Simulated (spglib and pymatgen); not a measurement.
# CsNd(MoO₄)₂ in P2/c

Space group P2/c (No. 13); a = 9.951 Å, b = 5.175 Å, c = 8.522 Å, α = γ = 90.00°, β = 91.77°

```
atom  site  symmetry       x       y       z
----  ----  --------  ------  ------  ------
Cs      2f         2  0.5000  0.4681  0.2500
Nd      2e         2  0.0000  0.5044  0.2500
Mo      4g         1  0.1934  0.0224  0.0079
O       4g         1  0.3550  0.1117  0.5160
O       4g         1  0.1822  0.2335  0.1759
O       4g         1  0.0689  0.2460  0.5032
O       4g         1  0.1848  0.2337  0.8389
```

Problem. List all atoms of the conventional cell.

Solution. 24 atoms, in fractional coordinates:

| atom | x | y | z |
|---|---|---|---|
| Cs | 0.5000 | 0.4681 | 0.2500 |
| Cs | 0.5000 | 0.5319 | 0.7500 |
| Nd | 0.0000 | 0.4956 | 0.7500 |
| Nd | 0.0000 | 0.5044 | 0.2500 |
| Mo | 0.1934 | 0.0224 | 0.0079 |
| Mo | 0.1934 | 0.9776 | 0.5079 |
| Mo | 0.8066 | 0.0224 | 0.4921 |
| Mo | 0.8066 | 0.9776 | 0.9921 |
| O | 0.3550 | 0.1117 | 0.5160 |
| O | 0.3550 | 0.8883 | 0.0160 |
| O | 0.6450 | 0.1117 | 0.9840 |
| O | 0.6450 | 0.8883 | 0.4840 |
| O | 0.1822 | 0.2335 | 0.1759 |
| O | 0.1822 | 0.7665 | 0.6759 |
| O | 0.8178 | 0.2335 | 0.3241 |
| O | 0.8178 | 0.7665 | 0.8241 |
| O | 0.0689 | 0.2460 | 0.5032 |
| O | 0.0689 | 0.7540 | 0.0032 |
| O | 0.9311 | 0.2460 | 0.9968 |
| O | 0.9311 | 0.7540 | 0.4968 |
| O | 0.1848 | 0.2337 | 0.8389 |
| O | 0.1848 | 0.7663 | 0.3389 |
| O | 0.8152 | 0.2337 | 0.6611 |
| O | 0.8152 | 0.7663 | 0.1611 |

Structure: Materials Project mp-1213270, relaxed with DFT. By spglib and pymatgen, symprec 0.01 Å.
